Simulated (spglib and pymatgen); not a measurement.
## CeYNi4: one structure

The cell below is in an arbitrary setting: basis, origin, orientation and order of atoms are not standard.

```cif
data_CeNi4Y
_chemical_formula_sum 'Ce1 Ni4 Y1'
_space_group_name_H-M_alt 'P 1'
_space_group_IT_number 1
_cell_length_a 8.79516
_cell_length_b 8.79516
_cell_length_c 5.07789
_cell_angle_alpha 30.000
_cell_angle_beta 150.000
_cell_angle_gamma 146.443
loop_
_space_group_symop_operation_xyz
  'x, y, z'
loop_
_atom_site_label
_atom_site_type_symbol
_atom_site_fract_x
_atom_site_fract_y
_atom_site_fract_z
_atom_site_occupancy
Ce1 Ce 0.80298 0.64108 0.79021 1
Ni1 Ni 0.17801 0.76617 0.66512 1
Ni2 Ni 0.17801 0.26605 0.66536 1
Ni3 Ni 0.17801 0.26605 0.16524 1
Ni4 Ni 0.67789 0.26605 0.66512 1
Y1 Y 0.55298 0.89108 0.54021 1
```

Q: Determine the space group and list the independent atoms.

A: Cubic, point group -43m, Pearson symbol cF24; the primitive cell holds 6 atoms. Sites, in one of the equivalent choices of origin:

Space group F-43m (No. 216); a = 7.1812 Å, b = 7.1812 Å, c = 7.1812 Å, α = 90.00°, β = 90.00°, γ = 90.00°

```csv
atom,site,symmetry,x,y,z
Ce,4d,-43m,0.7500,0.7500,0.7500
Y,4a,-43m,0.0000,0.0000,0.0000
Ni,16e,.3m,0.3750,0.3750,0.3750
```

The structure is the DFT-relaxed one (GGA, GGA+U or r2SCAN) of Materials Project entry mp-1226560. (spglib and pymatgen; tolerance 0.01 Å.)
